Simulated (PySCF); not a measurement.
Gas-phase reaction: 2 trisilylamine + 3 H₂ → 2 N + 6 SiH₄

Energies from PySCF, thermal terms from the rigid-rotor harmonic-oscillator model, ideal gas at 1 bar. † marks an energy on the PBE0/def2-TZVP geometry and frequencies; other levels use their own. MP2 and CCSD(T) freeze the core. Open shells (unrestricted): N (multiplicity 4); the rest are closed-shell singlets. B3LYP is the form with VWN-RPA correlation. MP2 isn't extrapolated to the basis-set limit; its ΔH°(298 K) is 1152.9 kJ in def2-SVP and 1304.7 kJ in def2-TZVPP. CCSD(T) isn't extrapolated to the basis-set limit. The harmonic model lacks anharmonicity and excited electronic states, which grow with temperature; levels with a mode under 35 cm⁻¹ are left out. Internal rotation in trisilylamine is treated as a harmonic vibration of one conformer, which makes the entropy rough.

```
level               ΔE electronic, kJ  ΔH°(298 K), kJ  ΔS°(298 K), J/K  ΔG°(1400 K), kJ
------------------  -----------------  --------------  ---------------  ---------------
B3LYP/def2-TZVP†                 1233            1213              411              690
BLYP/def2-TZVP†                  1237            1217              411              694
CCSD(T)/def2-SVP†                1086            1066              411              543
M06-2X/def2-TZVP†                1348            1328              411              805
MP2/def2-SVP†                    1173            1153              411              630
PBE/def2-SVP                     1268            1249              391              755
LDA/def2-TZVP†                   1548            1528              411             1005
ωB97M-V/def2-TZVP†               1313            1293              411              770
```
ΔH° is lowest at CCSD(T)/def2-SVP† and highest at LDA/def2-TZVP†. No reference value is set beside these.
